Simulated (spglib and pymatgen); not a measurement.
The cell below is in an arbitrary setting: basis, origin, orientation and order of atoms are not standard.

```
Sr2CrWO6
1.0
   -9.08428     2.45783    -2.83337
    0.05836     5.46259    -1.39046
    5.50612    -0.45888    -1.11747
Cr O Sr W
1 6 2 1
Direct
  0.99097   0.81034   0.97797
  0.48797   0.56184   0.72347
  0.99097   0.05884   0.72947
  0.99097   0.06399   0.23162
  0.49397   0.05884   0.23247
  0.99097   0.56184   0.22647
  0.99097   0.55669   0.72432
  0.49097   0.56034   0.22797
  0.49097   0.06034   0.72797
  0.99097   0.31034   0.47797
```

Q: Determine the space group and list the independent atoms.

A: Tetragonal, point group 4/mmm, Pearson symbol tI20; the primitive cell holds 10 atoms. Sites, in one of the equivalent choices of origin:

Space group I4/mmm (No. 139); a = b = 5.693 Å, c = 7.892 Å, α = β = γ = 90.00°

| atom | site | symmetry | x | y | z |
|---|---|---|---|---|---|
| Sr | 4d | -4m2 | 0.0000 | 0.5000 | 0.2500 |
| Cr | 2b | 4/mmm | 0.0000 | 0.0000 | 0.5000 |
| W | 2a | 4/mmm | 0.0000 | 0.0000 | 0.0000 |
| O | 8h | m.2m | 0.2515 | 0.2515 | 0.0000 |
| O | 4e | 4mm | 0.0000 | 0.0000 | 0.2463 |

Structure: Materials Project mp-1207052, relaxed with DFT. Worked out with spglib and pymatgen to 0.01 Å.
